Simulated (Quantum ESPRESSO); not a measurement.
**Input and output of a self-consistent single point for NbRu (P1, 2 atoms in the cell) (Quantum ESPRESSO)**

Computed with LDA (PZ), GBRV 1.5 ultrasoft (LDA) pseudopotentials (plane waves; Quantum ESPRESSO).

The input file:

```fortran
&CONTROL
   calculation = 'scf'
   prefix = 'pwscf'
   outdir = './work'
   pseudo_dir = './'
   verbosity = 'high'
   tprnfor = .true.
   tstress = .true.
/
&SYSTEM
   ibrav = 0
   celldm(1) = 6.02159340
   nat = 2
   ntyp = 2
   ecutwfc = 40
   ecutrho = 320
   occupations = 'smearing'
   smearing = 'gaussian'
   degauss = 0.0099958
/
&ELECTRONS
   conv_thr = 1e-10
   mixing_beta = 0.4
/
ATOMIC_SPECIES
Nb    92.9064  nb_lda_v1.uspp.F.UPF
Ru   101.0700  ru_lda_v1.2.uspp.F.UPF
CELL_PARAMETERS {alat}
   1.00000000     0.00000000     0.00000000
   0.00000000     1.00000000     0.00000000
   0.00000000     0.00000000     1.00000000
ATOMIC_POSITIONS {crystal}
Nb   -0.01191100    0.01268100    0.00950900
Ru    0.51191100    0.48731900    0.49049100
K_POINTS {automatic}
8 8 8  0 0 0
```

The program printed (abridged):

```
     G-vector sticks info
     --------------------
     sticks:   dense  smooth     PW     G-vecs:    dense   smooth      PW
     Sum         933     465    145                21079     7441    1357

     bravais-lattice index     =            0
     lattice parameter (alat)  =       6.0216  a.u.
     unit-cell volume          =     218.3405 (a.u.)^3
     number of atoms/cell      =            2
     number of atomic types    =            2
     number of electrons       =        29.00
     number of Kohn-Sham states=           19
     kinetic-energy cutoff     =      40.0000  Ry
     charge density cutoff     =     320.0000  Ry
     scf convergence threshold =      1.0E-10
     mixing beta               =       0.4000
     number of iterations used =            8  plain     mixing
     Exchange-correlation= SLA  PZ   NOGX NOGC
                           (   1   1   0   0   0   0   0)

     crystal axes: (cart. coord. in units of alat)
               a(1) = (   1.000000   0.000000   0.000000 )
               a(2) = (   0.000000   1.000000   0.000000 )
               a(3) = (   0.000000   0.000000   1.000000 )

     reciprocal axes: (cart. coord. in units 2 pi/alat)
               b(1) = (  1.000000  0.000000  0.000000 )
               b(2) = (  0.000000  1.000000  0.000000 )
               b(3) = (  0.000000  0.000000  1.000000 )

     ./nb_lda_v1.uspp.F.UPF
     Pseudo is Ultrasoft + core correction, Zval = 13.0
     Using radial grid of  887 points,  6 beta functions with:
     Q(r) pseudized with  6 coefficients,  rinner =    1.000   1.000   1.000
                                                       1.000   1.000

     ./ru_lda_v1.2.uspp.F.UPF
     Pseudo is Ultrasoft + core correction, Zval = 16.0
     Using radial grid of  967 points,  6 beta functions with:
     Q(r) pseudized with  8 coefficients,  rinner =    1.300   1.300   1.300
                                                       1.300   1.300

     atomic species   valence    mass     pseudopotential
     Nb               13.00    92.90640     Nb( 1.00)
     Ru               16.00   101.07000     Ru( 1.00)

     No symmetry found

   Cartesian axes

     site n.     atom                  positions (alat units)
         1        Nb     tau(   1) = (  -0.0119110   0.0126810   0.0095090  )
         2        Ru     tau(   2) = (   0.5119110   0.4873190   0.4904910  )

   Crystallographic axes

     site n.     atom                  positions (cryst. coord.)
         1        Nb     tau(   1) = ( -0.0119110  0.0126810  0.0095090  )
         2        Ru     tau(   2) = (  0.5119110  0.4873190  0.4904910  )

     number of k points=   260  Gaussian smearing, width (Ry)=  0.0100
                       cart. coord. in units 2pi/alat
        k(    1) = (   0.0000000   0.0000000   0.0000000), wk =   0.0039062
        k(    2) = (   0.0000000   0.0000000   0.1250000), wk =   0.0078125
        k(    3) = (   0.0000000   0.0000000   0.2500000), wk =   0.0078125
   [... 257 lines left out ...]

     Dense  grid:    21079 G-vectors     FFT dimensions: (  36,  36,  36)

     Smooth grid:     7441 G-vectors     FFT dimensions: (  25,  25,  25)

     Initial potential from superposition of free atoms

     starting charge      27.9978, renormalised to      29.0000

     negative rho (up, down):  7.041E-02 0.000E+00

     Self-consistent Calculation

     iteration #  1     ecut=    40.00 Ry     beta= 0.40
     Davidson diagonalization with overlap

---- Real-time Memory Report at c_bands before calling an iterative solver
           124 MiB given to the printing process from OS
            89 MiB allocation reported by mallinfo(arena+hblkhd)
------------------
     ethr =  1.00E-02,  avg # of iterations =  2.0

     negative rho (up, down):  6.988E-02 0.000E+00

     total energy              =    -312.48117928 Ry
     estimated scf accuracy    <       0.80648408 Ry

     iteration #  2     ecut=    40.00 Ry     beta= 0.40
     Davidson diagonalization with overlap

---- Real-time Memory Report at c_bands before calling an iterative solver
           185 MiB given to the printing process from OS
            96 MiB allocation reported by mallinfo(arena+hblkhd)
------------------
     ethr =  2.78E-03,  avg # of iterations =  2.0

     negative rho (up, down):  7.007E-02 0.000E+00

     total energy              =    -312.51624799 Ry
     estimated scf accuracy    <       0.08116036 Ry

     iteration #  3     ecut=    40.00 Ry     beta= 0.40
     Davidson diagonalization with overlap

---- Real-time Memory Report at c_bands before calling an iterative solver
           186 MiB given to the printing process from OS
            96 MiB allocation reported by mallinfo(arena+hblkhd)
------------------
     ethr =  2.80E-04,  avg # of iterations =  3.4

     negative rho (up, down):  7.034E-02 0.000E+00

     total energy              =    -312.52540438 Ry
     estimated scf accuracy    <       0.24967137 Ry

   [... 7 blocks of this kind left out ...]

     iteration # 11     ecut=    40.00 Ry     beta= 0.40
     Davidson diagonalization with overlap

---- Real-time Memory Report at c_bands before calling an iterative solver
           187 MiB given to the printing process from OS
            97 MiB allocation reported by mallinfo(arena+hblkhd)
------------------
     ethr =  1.75E-11,  avg # of iterations =  2.0

     negative rho (up, down):  7.049E-02 0.000E+00

     total energy              =    -312.54445189 Ry
     estimated scf accuracy    <          5.1E-10 Ry

     iteration # 12     ecut=    40.00 Ry     beta= 0.40
     Davidson diagonalization with overlap

---- Real-time Memory Report at c_bands before calling an iterative solver
           187 MiB given to the printing process from OS
            97 MiB allocation reported by mallinfo(arena+hblkhd)
------------------
     ethr =  1.76E-12,  avg # of iterations =  2.7

     negative rho (up, down):  7.049E-02 0.000E+00

     End of self-consistent calculation

          k = 0.0000 0.0000 0.0000 (   925 PWs)   bands (ev):

   -52.5661 -35.0707 -22.6032 -22.5914 -22.5880 -11.0039 -11.0037 -10.9991
    12.8184  14.7349  14.7482  18.0487  18.1382  18.1385  21.1158  21.1455
    23.6495  23.6516  23.7988

     occupation numbers
     1.0000   1.0000   1.0000   1.0000   1.0000   1.0000   1.0000   1.0000
     1.0000   1.0000   1.0000   1.0000   1.0000   1.0000   0.0000   0.0000
     0.0000   0.0000   0.0000

          k = 0.0000 0.0000 0.1250 (   924 PWs)   bands (ev):

   -52.5651 -35.0672 -22.6106 -22.5945 -22.5859 -11.0602 -11.0027 -11.0000
    13.1453  14.9029  14.9944  18.0379  18.1184  18.2288  20.7282  21.2725
    22.9676  22.9834  23.4998

     occupation numbers
     1.0000   1.0000   1.0000   1.0000   1.0000   1.0000   1.0000   1.0000
     1.0000   1.0000   1.0000   1.0000   1.0000   1.0000   0.0000   0.0000
     0.0000   0.0000   0.0000

   [... 258 blocks of this kind left out ...]

     the Fermi energy is    20.3213 ev

!    total energy              =    -312.54445189 Ry
     estimated scf accuracy    <          2.1E-12 Ry
     smearing contrib. (-TS)   =      -0.00237791 Ry
     internal energy E=F+TS    =    -312.54207398 Ry

     The total energy is F=E-TS. E is the sum of the following terms:
     one-electron contribution =     -60.72447447 Ry
     hartree contribution      =      47.64627194 Ry
     xc contribution           =     -44.03599611 Ry
     ewald contribution        =    -255.42787535 Ry

     convergence has been achieved in  12 iterations

     negative rho (up, down):  7.049E-02 0.000E+00

     Forces acting on atoms (cartesian axes, Ry/au):

     atom    1 type  1   force =     0.00480127   -0.00513753   -0.00366378
     atom    2 type  2   force =    -0.00480127    0.00513753    0.00366378

     Total force =     0.011213     Total SCF correction =     0.000002

     negative rho (up, down):  7.049E-02 0.000E+00
          total   stress  (Ry/bohr**3)                   (kbar)     P=     -138.90
  -0.00094640  -0.00002115  -0.00001404         -139.22       -3.11       -2.07
  -0.00002115  -0.00094935   0.00001542           -3.11     -139.65        2.27
  -0.00001404   0.00001542  -0.00093692           -2.07        2.27     -137.83

   JOB DONE.
```

The run converged in 12 iterations.

The starting cell comes from a database of computed structures (which also holds hypothetical and non-ambient phases and stackings), without a prior relaxation at this level. Its atoms were displaced at random from the sites of space group no. 221. Spin polarisation is off. With a pressure of about -14 GPa the cell is away from its equilibrium volume at this level.

Cost on one core of a shared machine: roughly 2 min.
